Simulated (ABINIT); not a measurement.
# Worked example: self-consistent single point of BeS (F-43m, 2 atoms in the cell) in ABINIT

Computed with PBE, norm-conserving pseudopotentials (PseudoDojo nc-sr-05 PBE standard) (plane waves; ABINIT).

Input as run:

```
# BeS, PseudoDojo nc-sr-05 PBE standard
pp_dirpath "./"
pseudos "Be.upf, S.upf"
acell 6.5074798261 6.5074798261 6.5074798261
rprim
        -0.0000000000    0.7071067812    0.7071067812
         0.7071067812   -0.0000000000    0.7071067812
         0.7071067812    0.7071067812   -0.0000000000
natom 2
ntypat 2
znucl 4 16
typat 1 2
xcart
         0.0000000000    0.0000000000    0.0000000000
         1.2175000000    1.2175000000    1.2175000000
      Angstrom
ecut 44 Ha
ixc 11
occopt 3
tsmear 0.02 eV
nband 10
kptopt 1
ngkpt 12 12 12
nshiftk 1
shiftk 0 0 0
nstep 80
tolvrs 1.0e-11
prtwf 0
prtden 0
```

Log, with long lists cut:

```
 Symmetries : space group F-4 3 m (#216); Bravais cF (face-center cubic)

 -outvars: echo values of preprocessed input variables --------
            acell      6.5074798261E+00  6.5074798261E+00  6.5074798261E+00 Bohr
             ecut      4.40000000E+01 Hartree
              ixc          11
         kptrlatt       12    0    0      0   12    0      0    0   12
          kptrlen      7.80897579E+01
            natom           2
            nband          10
            ngfft          40      40      40
             nkpt          72
            nstep          80
             nsym          24
           ntypat           2
           occopt           3
            rprim     -0.0000000000E+00  7.0710678120E-01  7.0710678120E-01
                       7.0710678120E-01 -0.0000000000E+00  7.0710678120E-01
                       7.0710678120E-01  7.0710678120E-01 -0.0000000000E+00
          spgroup         216
           tolvrs      1.00000000E-11
           tsmear      7.34986508E-04 Hartree
            typat      1  2
             xred      0.0000000000E+00  0.0000000000E+00  0.0000000000E+00
                       2.5000000000E-01  2.5000000000E-01  2.5000000000E-01
            znucl        4.00000   16.00000

== DATASET  1 ==================================================================

 Exchange-correlation functional for the present dataset will be:
  GGA: Perdew-Burke-Ernzerhof functional - ixc=11
 Citation for XC functional:
  J.P.Perdew, K.Burke, M.Ernzerhof, PRL 77, 3865 (1996)

 Real(R)+Recip(G) space primitive vectors, cartesian coordinates (Bohr,Bohr^-1):
 R(1)=  0.0000000  4.6014831  4.6014831  G(1)= -0.1086606  0.1086606  0.1086606
 R(2)=  4.6014831  0.0000000  4.6014831  G(2)=  0.1086606 -0.1086606  0.1086606
 R(3)=  4.6014831  4.6014831  0.0000000  G(3)=  0.1086606  0.1086606 -0.1086606
 Unit cell volume ucvol=  1.9486036E+02 bohr^3
 Angles (23,13,12)=  6.00000000E+01  6.00000000E+01  6.00000000E+01 degrees

 getcut: wavevector=  0.0000  0.0000  0.0000  ngfft=  40  40  40
         ecut(hartree)=     44.000   => boxcut(ratio)=   2.05852

12 -101130 1 -1 1358                          pspcod,pspxc,lmax,lloc,mmax
     nproj     2     2     0

12 -101130 2 -1 1148                          pspcod,pspxc,lmax,lloc,mmax
     nproj     2     2     2

   1.21395940E+02                                ecore*ucvol(ha*bohr**3)

_setup2: Arith. and geom. avg. npw (full set) are    2716.711    2716.703

--- !BeginCycle
solver: {iscf: 7, nstep: 80, nline: 4, wfoptalg: 0, }
tolerances: {tolvrs: 1.00E-11, }
...

     iter   Etot(hartree)      deltaE(h)  residm     vres2
 ETOT  1  -25.019344419081    -2.502E+01 8.097E-02 2.440E+01
 ETOT  2  -25.036848778065    -1.750E-02 7.598E-03 2.272E+00
 ETOT  3  -25.037081751011    -2.330E-04 1.586E-03 9.962E-02
 ETOT  4  -25.037090124774    -8.374E-06 1.526E-03 1.163E-03
 ETOT  5  -25.037090171184    -4.641E-08 3.172E-04 4.931E-05
 ETOT  6  -25.037090172769    -1.585E-09 3.913E-04 1.715E-06
 ETOT  7  -25.037090172819    -5.058E-11 1.384E-04 1.676E-08
 ETOT  8  -25.037090172819     1.634E-13 9.576E-05 7.430E-10
 ETOT  9  -25.037090172820    -9.521E-13 1.278E-04 1.681E-11
 ETOT 10  -25.037090172821    -3.091E-13 8.743E-05 1.686E-13

 At SCF step   10       vres2   =  1.69E-13 < tolvrs=  1.00E-11 =>converged.

 Cartesian components of stress tensor (hartree/bohr^3)
  sigma(1 1)= -1.70048159E-05  sigma(3 2)=  0.00000000E+00
  sigma(2 2)= -1.70048159E-05  sigma(3 1)=  0.00000000E+00
  sigma(3 3)= -1.70048159E-05  sigma(2 1)=  0.00000000E+00

 ----iterations are completed or convergence reached----

 reduced coordinates (array xred) for    2 atoms
       0.000000000000      0.000000000000      0.000000000000
       0.250000000000      0.250000000000      0.250000000000
 cartesian forces (eV/Angstrom) at end:
    1     -0.00000000000000    -0.00000000000000     0.00000000000000
    2      0.00000000000000     0.00000000000000    -0.00000000000000
 frms,max,avg= 2.8809553E-27 4.5135895E-27   0.000E+00  0.000E+00  0.000E+00 e/A
 length scales=  6.507479826100  6.507479826100  6.507479826100 bohr
              =  3.443610009331  3.443610009331  3.443610009331 angstroms
 Fermi (or HOMO) energy (hartree) =   0.19278   Average Vxc (hartree)=  -0.36387
 Eigenvalues (hartree) for nkpt=  72  k points:
 kpt#   1, nband= 10, wtk=  0.00058, kpt=  0.0000  0.0000  0.0000 (reduced coord)
  -3.50195   -0.36421    0.13583    0.13583    0.13583    0.34416    0.34416    0.34416
   0.34839    0.60000
      occupation numbers for kpt#   1
   2.00000    2.00000    2.00000    2.00000    2.00000    0.00000    0.00000    0.00000
   0.00000    0.00000
 prteigrs : prtvol=0 or 1, do not print more k-points.

--- !EnergyTerms
comment             : Components of total free energy in Hartree
kinetic             :  1.25618449934854E+01
hartree             :  3.80589655159461E+00
xc                  : -5.60234798234193E+00
Ewald energy        : -1.50443752362910E+01
psp_core            :  6.22989414937953E-01
local_psp           : -1.40303175047710E+01
non_local_psp       : -7.35078040943454E+00
internal            : -2.50370901728206E+01
'-kT*entropy'       :  3.13598230883191E-16
total_energy        : -2.50370901728206E+01
total_energy_eV     : -6.81293871430055E+02
band_energy         : -7.41909202182864E+00
...

-Cartesian components of stress tensor (GPa)         [Pressure=  5.0030E-01 GPa]
- sigma(1 1)= -5.00298872E-01  sigma(3 2)=  0.00000000E+00
- sigma(2 2)= -5.00298872E-01  sigma(3 1)=  0.00000000E+00
- sigma(3 3)= -5.00298872E-01  sigma(2 1)=  0.00000000E+00

 Calculation completed.
```

The run converged in 10 iterations.

The starting cell has typed, rounded lattice constants, without a prior relaxation at this level.

Cost on one core of a shared machine: roughly 70 s.
